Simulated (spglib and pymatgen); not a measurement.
Simulated powder pattern, Fe Kα, λ = 1.93735 Å (kinematic, ideal powder, no thermal factors, no anomalous dispersion; the 14 strongest lines at most, above 1 %, up to 2θ = 90°):

```
2θ (°)  I/Imax (%)
------  ----------
23.05           77
30.00          100
35.46           63
38.17           30
47.11           12
56.68          8.8
56.86           74
62.34           16
67.39           10
73.66           11
81.67           10
82.86           24
86.42           11
89.38          8.2
```

### Question
To which candidate does the pattern belong?
A) KCdF3, Pm-3m (No. 221), a = b = c = 4.3821 Å, α = β = γ = 90.00°
B) RbRuF6, R-3m, hexagonal axes (No. 166), a = b = 7.6842 Å, c = 7.5512 Å, α = β = 90.00°, γ = 120.00°
C) KRuF6, R-3m, hexagonal axes (No. 166), a = b = 7.4862 Å, c = 7.3020 Å, α = β = 90.00°, γ = 120.00°
D) KMnF3, Pm-3m (No. 221), a = b = c = 4.1827 Å, α = β = γ = 90.00°

### Answer
C, KRuF6, R-3m, hexagonal axes (No. 166), a = b = 7.4862 Å, c = 7.3020 Å, α = β = 90.00°, γ = 120.00°

Other candidates: KCdF3, DFT-relaxed, Materials Project mp-10175; RbRuF6, DFT-relaxed, Materials Project mp-8014; KMnF3, DFT-relaxed, Materials Project mp-555123.

Coordinates from mp-8013 of the Materials Project (computed, not measured). (spglib and pymatgen; tolerance 0.01 Å.)
